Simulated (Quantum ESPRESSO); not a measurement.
# CrFe7: parallel and opposed starts, part 2 of 2

Aim: find out which collinear order of CrFe7 costs least.

Quantum ESPRESSO 7.5; PBE; plane waves with GBRV 1.5 PBE potentials, no spin-orbit coupling.

So far: Set-up; Run 1 (ferro ++++++++).

## Step 3: Start 2: ferri +++++−++

Input file pw.in:

```
&CONTROL
  calculation = 'scf'
  prefix = 'pwscf'
  outdir = './tmp'
  pseudo_dir = './pseudo'
  disk_io = 'nowf'
/
&SYSTEM
  ibrav = 0
  celldm(1) = 8
  nat = 8
  ntyp = 2
  ecutwfc = 40
  ecutrho = 280
  nbnd = 85
  occupations = 'smearing'
  smearing = 'fd'
  degauss = 0.00367493
  nspin = 2
  starting_magnetization(1) = 0.1562
  starting_magnetization(2) = -0.2143
/
&ELECTRONS
  conv_thr = 1.6d-08
  electron_maxstep = 150
  mixing_beta = 0.3
/
ATOMIC_SPECIES
Fe     55.8450 fe_pbe_v1.5.uspp.F.UPF
Cr     51.9961 cr_pbe_v1.5.uspp.F.UPF
CELL_PARAMETERS alat
   1.3551107931809    0.0000000000000    0.0000000000000
   0.0000000000000    1.3551107931809    0.0000000000000
   0.0000000000000    0.0000000000000    0.6775553965904
ATOMIC_POSITIONS crystal
Fe      0.0000000000    0.0000000000    0.0000000000
Fe      0.2500000000    0.2500000000    0.5000000000
Fe      0.0000000000    0.5000000000    0.0000000000
Fe      0.2500000000    0.7500000000    0.5000000000
Fe      0.5000000000    0.0000000000    0.0000000000
Cr      0.7500000000    0.2500000000    0.5000000000
Fe      0.5000000000    0.5000000000    0.0000000000
Fe      0.7500000000    0.7500000000    0.5000000000
K_POINTS automatic
6 6 11 0 0 0
```

Command:

```
$ OMP_NUM_THREADS=1 mpirun -n 4 pw.x -nk 4 -in pw.in > pw.out
```

The program printed:

```text
[banner, memory and clock lines left out]
Program PWSCF v.7.5 starts

     Message from routine setup:
     using ibrav=0 with symmetry is DISCOURAGED, use correct ibrav instead

     bravais-lattice index     =            0
     lattice parameter (alat)  =       8.0000  a.u.
     unit-cell volume          =     637.0366 (a.u.)^3
     number of atoms/cell      =            8
     number of atomic types    =            2
     number of electrons       =       126.00
     number of Kohn-Sham states=           85
     kinetic-energy cutoff     =      40.0000  Ry
     charge density cutoff     =     280.0000  Ry
     scf convergence threshold =      1.6E-08
     mixing beta               =       0.3000
     number of iterations used =            8  plain     mixing
     Exchange-correlation=  SLA  PW   PBX  PBC
                           (   1   4   3   4   0   0   0)

     celldm(1)=   8.000000  celldm(2)=   0.000000  celldm(3)=   0.000000
     celldm(4)=   0.000000  celldm(5)=   0.000000  celldm(6)=   0.000000

     crystal axes: (cart. coord. in units of alat)
               a(1) = (   1.355111   0.000000   0.000000 )
               a(2) = (   0.000000   1.355111   0.000000 )
               a(3) = (   0.000000   0.000000   0.677555 )

     reciprocal axes: (cart. coord. in units 2 pi/alat)
               b(1) = (  0.737947  0.000000  0.000000 )
               b(2) = (  0.000000  0.737947  0.000000 )
               b(3) = (  0.000000  0.000000  1.475894 )

     PseudoPot. # 1 for Fe read from file:
     fe_pbe_v1.5.uspp.F.UPF
     Pseudo is Ultrasoft + core correction, Zval = 16.0

     PseudoPot. # 2 for Cr read from file:
     cr_pbe_v1.5.uspp.F.UPF
     Pseudo is Ultrasoft + core correction, Zval = 14.0

     atomic species   valence    mass     pseudopotential
     Fe               16.00    55.84500     Fe( 1.00)
     Cr               14.00    51.99610     Cr( 1.00)

     Starting magnetic structure
     atomic species   magnetization
     Fe              0.156
     Cr             -0.214

     16 Sym. Ops., with inversion, found (12 have fractional translation)

   Cartesian axes

     site n.     atom                  positions (alat units)
         1        Fe     tau(   1) = (   0.0000000   0.0000000   0.0000000  )
         2        Fe     tau(   2) = (   0.3387777   0.3387777   0.3387777  )
         3        Fe     tau(   3) = (   0.0000000   0.6775554   0.0000000  )
         4        Fe     tau(   4) = (   0.3387777   1.0163331   0.3387777  )
         5        Fe     tau(   5) = (   0.6775554   0.0000000   0.0000000  )
         6        Cr     tau(   6) = (   1.0163331   0.3387777   0.3387777  )
         7        Fe     tau(   7) = (   0.6775554   0.6775554   0.0000000  )
         8        Fe     tau(   8) = (   1.0163331   1.0163331   0.3387777  )

     number of k points=    60  Fermi-Dirac smearing, width (Ry)=  0.0037
                       cart. coord. in units 2pi/alat
        k(    1) = (   0.0000000   0.0000000   0.0000000), wk =   0.0025253
        k(    2) = (   0.0000000   0.0000000   0.1341722), wk =   0.0050505
        k(    3) = (   0.0000000   0.0000000   0.2683444), wk =   0.0050505
        k(    4) = (   0.0000000   0.0000000   0.4025166), wk =   0.0050505
        k(    5) = (   0.0000000   0.0000000   0.5366888), wk =   0.0050505
        [... 55 further k-points ...]

     Dense  grid:    50429 G-vectors     FFT dimensions: (  60,  60,  30)

     Smooth grid:    21701 G-vectors     FFT dimensions: (  48,  48,  24)

     Check: negative core charge=   -0.000060
     Generating pointlists ...
     new r_m :   0.2420 (alat units)  1.9364 (a.u.) for type    1
     new r_m :   0.2420 (alat units)  1.9364 (a.u.) for type    2

     Initial potential from superposition of free atoms

     starting charge     117.9999, renormalised to     126.0000

     negative rho (up, down):  7.864E-04 1.224E-03
     Starting wfcs are  101 randomized atomic wfcs

     Self-consistent Calculation

     iteration #  1     ecut=    40.00 Ry     beta= 0.30
     Davidson diagonalization with overlap
     ethr =  1.00E-02,  avg # of iterations =  2.5

     negative rho (up, down):  1.087E-03 1.139E-03

     total energy              =   -1924.29488631 Ry
     estimated scf accuracy    <      18.67532528 Ry

     total magnetization       =    11.39 Bohr mag/cell
     absolute magnetization    =    13.95 Bohr mag/cell

     iteration #  2     ecut=    40.00 Ry     beta= 0.30
     Davidson diagonalization with overlap
     ethr =  1.00E-02,  avg # of iterations =  2.1

     negative rho (up, down):  1.284E-03 1.304E-03

     total energy              =   -1924.30143136 Ry
     estimated scf accuracy    <      17.92438488 Ry

     total magnetization       =    13.51 Bohr mag/cell
     absolute magnetization    =    14.86 Bohr mag/cell

     [... further iterations left out ...]

     iteration # 19     ecut=    40.00 Ry     beta= 0.30
     Davidson diagonalization with overlap
     ethr =  1.27E-10,  avg # of iterations =  1.5

     negative rho (up, down):  1.706E-03 2.691E-04

     total energy              =   -1927.92030809 Ry
     estimated scf accuracy    <       0.00000003 Ry

     total magnetization       =    14.62 Bohr mag/cell
     absolute magnetization    =    19.14 Bohr mag/cell

     iteration # 20     ecut=    40.00 Ry     beta= 0.30
     Davidson diagonalization with overlap
     ethr =  2.73E-11,  avg # of iterations =  2.1

     negative rho (up, down):  1.706E-03 2.690E-04

     Magnetic moment per site  (integrated on atomic sphere of radius R)
     atom   1 (R=0.242)  charge= 14.4384  magn=  2.2964
     atom   2 (R=0.242)  charge= 14.4252  magn=  2.4567
     atom   3 (R=0.242)  charge= 14.4384  magn=  2.2964
     atom   4 (R=0.242)  charge= 14.4175  magn=  2.6752
     atom   5 (R=0.242)  charge= 14.4384  magn=  2.2964
     atom   6 (R=0.242)  charge= 12.1379  magn= -1.6310
     atom   7 (R=0.242)  charge= 14.4384  magn=  2.2964
     atom   8 (R=0.242)  charge= 14.4252  magn=  2.4567

     End of self-consistent calculation

     Number of k-points >= 100: set verbosity='high' to print the bands.

     the Fermi energy is    17.8512 ev

!    total energy              =   -1927.92030811 Ry
     estimated scf accuracy    <          9.9E-09 Ry
     smearing contrib. (-TS)   =      -0.00253933 Ry
     internal energy E=F+TS    =   -1927.91776878 Ry

     The total energy is F=E-TS. E is the sum of the following terms:
     one-electron contribution =    -879.88463773 Ry
     hartree contribution      =     512.03734955 Ry
     xc contribution           =    -226.94966497 Ry
     ewald contribution        =   -1333.12081562 Ry

     total magnetization       =    14.62 Bohr mag/cell
     absolute magnetization    =    19.14 Bohr mag/cell

     convergence has been achieved in  20 iterations
```

The job ended after 4 min (4 MPI ranks of Arm Neoverse V2, shared host; peak memory 0.83 GiB).

Spin moment in the atom's sphere by atom:

```tsv
atom	spin moment in the atom's sphere (μB)
Fe1	2.30
Fe2	2.46
Fe3	2.30
Fe4	2.68
Fe5	2.30
Cr6	-1.63
Fe7	2.30
Fe8	2.46
```

This step gave:

```
smearing term TS       : 0.03455 eV
magnetization          : 14.62 μB
absolute magnetization : 19.14 μB
final state            : ferrimagnetic
```

Spin density in the ab plane at fractional z = 0.500, with atoms of Fe and Cr within 0.2 Å of it.

Values in e/Å³, 16 rows by 16 columns, each cell a mean:
```
 0.0  0.0  0.0  0.0  0.0  0.0  0.0  0.0  0.0  0.0  0.0  0.0  0.0  0.0  0.0  0.0
 0.0  0.0  0.1  0.2  0.3  0.1  0.0  0.0  0.0  0.0  0.1  0.2  0.3  0.1  0.0  0.0
 0.0  0.0  0.3  1.3  2.0  0.7  0.1  0.0  0.0  0.0  0.3  1.2  1.8  0.6  0.1  0.0
 0.0  0.1  0.8  3.5  4.9  2.0  0.3  0.0  0.0  0.1  0.7  3.3  4.5  1.9  0.3  0.0
 0.0  0.1  0.5  2.5  3.5  1.3  0.2  0.0  0.0  0.1  0.5  2.2  3.2  1.2  0.2  0.0
 0.0  0.0  0.1  0.5  0.8  0.3  0.1  0.0  0.0  0.0  0.1  0.5  0.7  0.3  0.1  0.0
 0.0  0.0  0.0  0.1  0.1  0.0  0.0  0.0  0.0  0.0  0.0  0.1  0.1  0.0  0.0  0.0
 0.0  0.0  0.0  0.0  0.0  0.0  0.0  0.0  0.0  0.0  0.0  0.0  0.0  0.0  0.0  0.0
 0.0  0.0  0.0  0.0  0.0  0.0  0.0  0.0  0.0  0.0  0.0 -0.1 -0.1 -0.1  0.0  0.0
 0.0  0.0  0.1  0.2  0.3  0.1  0.0  0.0  0.0  0.0 -0.1 -0.2 -0.2 -0.1 -0.1  0.0
 0.0  0.0  0.3  1.2  1.9  0.6  0.1  0.0  0.0 -0.1 -0.3 -0.8 -1.0 -0.5 -0.1 -0.1
 0.0  0.1  0.7  3.2  4.5  1.8  0.3  0.0  0.0 -0.1 -0.4 -1.5 -1.8 -1.0 -0.2 -0.1
 0.0  0.1  0.5  2.2  3.3  1.2  0.2  0.0  0.0 -0.1 -0.3 -1.2 -1.5 -0.8 -0.2 -0.1
 0.0  0.0  0.1  0.5  0.7  0.3  0.1  0.0  0.0 -0.1 -0.2 -0.3 -0.4 -0.3 -0.1  0.0
 0.0  0.0  0.0  0.1  0.1  0.0  0.0  0.0  0.0  0.0 -0.1 -0.1 -0.1 -0.1  0.0  0.0
 0.0  0.0  0.0  0.0  0.0  0.0  0.0  0.0  0.0  0.0  0.0  0.0  0.0  0.0  0.0  0.0
```
Columns run along a (5.7 Å), rows up along b (5.7 Å). Atoms in or near the plane, at fractional coordinates: Fe at (0.25, 0.25), Fe at (0.25, 0.75), Cr at (0.75, 0.25), Fe at (0.75, 0.75).

Valence density in the ab plane at fractional z = 0.500, with atoms of Fe and Cr within 0.2 Å of it. It is the smooth field of the valence electrons, not physical close to the nuclei.

Ten even steps from '0' (0 e/Å³) to '9' (22 e/Å³), each cell a mean:
```
0000000000000000
0000000000000000
0003410000034100
0018940000189400
0016830000168300
0001100000011000
0000000000000000
0000000000000000
0000000000000000
0000000000000000
0003410000023100
0018940000155300
0016830000045200
0001100000001000
0000000000000000
0000000000000000
```
Columns run along a (5.7 Å), rows up along b (5.7 Å). Atoms in or near the plane, at fractional coordinates: Fe at (0.25, 0.25), Fe at (0.25, 0.75), Cr at (0.75, 0.25), Fe at (0.75, 0.75).

## Step 4: Start 3: no spin polarisation

Changes to pw.in since step 3:

```diff
@@ -14,3 +14,3 @@
   ecutrho = 280
-  nbnd = 85
+  nbnd = 78
   occupations = 'smearing'
@@ -18,5 +18,2 @@
   degauss = 0.00367493
-  nspin = 2
-  starting_magnetization(1) = 0.1562
-  starting_magnetization(2) = -0.2143
 /
```

The program printed:

```text
     [... lines left out ...]
Program PWSCF v.7.5 starts
     [... lines left out ...]
     number of atoms/cell      =            8
     [... lines left out ...]
     number of electrons       =       126.00
     number of Kohn-Sham states=           78
     kinetic-energy cutoff     =      40.0000  Ry
     charge density cutoff     =     280.0000  Ry
     scf convergence threshold =      1.6E-08
     [... lines left out ...]
     16 Sym. Ops., with inversion, found (12 have fractional translation)
     [... lines left out ...]
     number of k points=    60  Fermi-Dirac smearing, width (Ry)=  0.0037
     [... lines left out ...]
     iteration # 17     ecut=    40.00 Ry     beta= 0.30
     [... lines left out ...]
     the Fermi energy is    17.6803 ev
!    total energy              =   -1927.61767556 Ry
     estimated scf accuracy    <       0.00000001 Ry
     smearing contrib. (-TS)   =      -0.01851967 Ry
     [... lines left out ...]
     convergence has been achieved in  17 iterations
```

Run time: 93 s. Hardware: 4 MPI ranks; peak memory 0.64 GiB.

This step gave:

- smearing term TS: 0.2520 eV
- final state: non-magnetic (no spin polarisation)

## Step 5: The states side by side

An order is kept where moments of 0.15 μB or more survive with the typed signs; meshes match where a doubled cell samples the same k points as the first cell.

Ferrimagnetic means that a moment over 0.15 μB on a transition or rare-earth metal, induced ones included, opposes the net moment. Orders:

```tsv
start	final state	typed order kept	energy over the lowest (meV a seeded atom)	largest site moment (μB)	net moment (μB a cell of the first run)	mesh matched	CPU time (s)
ferro ++++++++	ferrimagnetic	no	0	2.675	14.62	yes	1221
ferri +++++-++	ferrimagnetic	yes	0	2.675	14.62	yes	951.2
no spin polarisation	non-magnetic	-	514.7	0	0	yes	373.4
```

## Step 6: Outcome

| Quantity | Value |
| --- | --- |
| lowest state found | ferrimagnetic (from ferro ++++++++ and ferri +++++-++) |
| largest site moment | 2.68 μB |
| state without moments | 515 meV a seeded atom higher |

1 start left the typed signs, so such an energy belongs to the state reached, not the one typed. Only these 3 starts were compared; other wavevectors, canted and longer-period orders were not. The cell was built by rule and the atoms were not relaxed, which can move these energies.

[Logs and program files are shortened in this print: banners, set-up blocks, solver, clock and traceback lines can be left out without a mark of their own.]

[Logs are printed without paths, hosts, clocks, repeated set-up lines and the standing remarks that a program may print on its own settings, such as how far it seeks lower states.]

[Hosts, paths, dates, database ids (printed as entryN), source tags and the programs' standing remarks are cut or masked in the printed files.]

[Where a cell is said to come from a database of computed structures, the database is the Materials Project.]
